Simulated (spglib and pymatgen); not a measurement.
```cif
data_Mo18Pb3S24
_chemical_formula_sum 'Mo18 Pb3 S24'
_space_group_name_H-M_alt 'R-3 :H'
_space_group_IT_number 148
_space_group_name_Hall '-R 3'
_cell_length_a 9.26917
_cell_length_b 9.26917
_cell_length_c 11.61263
_cell_angle_alpha 90.000
_cell_angle_beta 90.000
_cell_angle_gamma 120.000
loop_
_atom_site_label
_atom_site_type_symbol
_atom_site_symmetry_multiplicity
_atom_site_Wyckoff_symbol
_atom_site_fract_x
_atom_site_fract_y
_atom_site_fract_z
_atom_site_occupancy
Mo1 Mo 18 f 0.01316 0.17442 0.40191 1
Pb1 Pb 3 a 0.00000 0.00000 0.00000 1
S1 S 18 f 0.00974 0.37547 0.24952 1
S2 S 6 c 0.00000 0.00000 0.24474 1
```

State what symmetry allows for the dielectric, piezoelectric and elastic tensors.


| Quantity | Value |
|---|---|
| Point group | -3 |
| Centre of inversion | yes |
| Chiral (Sohncke) group | no |
| Spontaneous polarisation | forbidden |
| Dielectric tensor | 2 independent; non-zero ε11, ε22, ε33 |
| Piezoelectric tensor | all zero |
| Elastic tensor | 7 independent; non-zero C11, C12, C13, C14, C15, C22, C23, C24, C25, C33, C44, C46, C55, C56, C66 |

(Cartesian frame: a along x, b in the xy plane; Voigt indices.)

The structure is the DFT-relaxed one (GGA, GGA+U or r2SCAN) of Materials Project entry mp-555066. Analysis: spglib and pymatgen, 0.01 Å.
